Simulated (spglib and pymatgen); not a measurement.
Tb2NiSb4: a form to analyse

```yaml
crystal:
  lattice:
    - [4.31497, 0.00000, 0.00000]
    - [0.00000, 4.31497, 0.00000]
    - [0.00000, 0.00000, 9.38878]
  atoms:
    - { symbol: Tb, position: [0.50000, 0.00000, 0.23534] }
    - { symbol: Tb, position: [0.00000, 0.50000, 0.76466] }
    - { symbol: Ni, position: [0.50000, 0.50000, 0.00000] }
    - { symbol: Sb, position: [0.50000, 0.50000, 0.50000] }
    - { symbol: Sb, position: [0.00000, 0.00000, 0.50000] }
    - { symbol: Sb, position: [0.50000, 0.00000, 0.87287] }
    - { symbol: Sb, position: [0.00000, 0.50000, 0.12713] }
```

Task: Convert this structure to an XYZ file.

Result: 
```xyz
7
Lattice="4.3150 0.0000 0.0000 0.0000 4.3150 0.0000 0.0000 0.0000 9.3888" Properties=species:S:1:pos:R:3 pbc="T T T"
Tb     2.1575     0.0000     2.2096
Tb     0.0000     2.1575     7.1792
Ni     2.1575     2.1575     0.0000
Sb     2.1575     2.1575     4.6944
Sb     0.0000     0.0000     4.6944
Sb     2.1575     0.0000     8.1952
Sb     0.0000     2.1575     1.1936
```

The structure is the DFT-relaxed one (GGA, GGA+U or r2SCAN) of Materials Project entry mp-1217712. By spglib and pymatgen, symprec 0.01 Å.
